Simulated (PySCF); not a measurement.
Gas-phase reaction: SiH4 + 2 SiH + 3 F ⇌ 3 SiH2F

Method: PySCF energies plus ideal-gas RRHO corrections (1 bar). † marks an energy on the PBE0/def2-TZVP geometry and frequencies; other levels use their own. MP2 and CCSD(T) freeze the core. 6-31G* has spherical d functions here. Open shells (unrestricted): SiH (multiplicity 2, electronic degeneracy 4), F (multiplicity 2, electronic degeneracy 6), SiH2F (multiplicity 2); the rest are closed-shell singlets. Spin-orbit splitting is ignored; it lowers the true energy and changes the entropy of SiH, F. B3LYP is the form with VWN-RPA correlation. SiH2F: computed as isolated molecules; such fragments, hydroxides, amides, oligomers or adducts are transient or little studied in the gas. MP2 isn't extrapolated to the basis-set limit; its ΔH°(298 K) is -1490.7 kJ in def2-SVP and -1630.8 kJ in def2-TZVPP. CCSD(T) isn't extrapolated to the basis-set limit; its ΔH°(298 K) is -1368.2 kJ in def2-SVP and -1496.8 kJ in def2-TZVPP. The harmonic model lacks anharmonicity and excited electronic states, which grow with temperature; levels with a mode under 35 cm⁻¹ are left out.

ΔH° and ΔS° at 298 K: B3LYP/6-31G* -1475 kJ, -333 J/K; BLYP/def2-TZVP† -1541 kJ, -333 J/K; CCSD(T)/def2-SVP† -1368 kJ, -333 J/K; HF/def2-TZVP† -1181 kJ, -333 J/K; MP2/def2-SVP† -1491 kJ, -333 J/K.

With the heat capacities included, give log10 K (1 bar) at 600, 1200, 1800, 2000, 2500 K from B3LYP/6-31G*, BLYP/def2-TZVP†, CCSD(T)/def2-SVP†, HF/def2-TZVP†, MP2/def2-SVP†.


| T (K) | B3LYP/6-31G* | BLYP/def2-TZVP† | CCSD(T)/def2-SVP† | HF/def2-TZVP† | MP2/def2-SVP† |
|---|---|---|---|---|---|
| 600 | 110.7 | 116.5 | 101.5 | 85.2 | 112.1 |
| 1200 | 46.2 | 49.1 | 41.6 | 33.5 | 46.9 |
| 1800 | 24.7 | 26.7 | 21.7 | 16.2 | 25.2 |
| 2000 | 20.4 | 22.2 | 17.7 | 12.8 | 20.9 |
| 2500 | 12.7 | 14.1 | 10.5 | 6.6 | 13.0 |
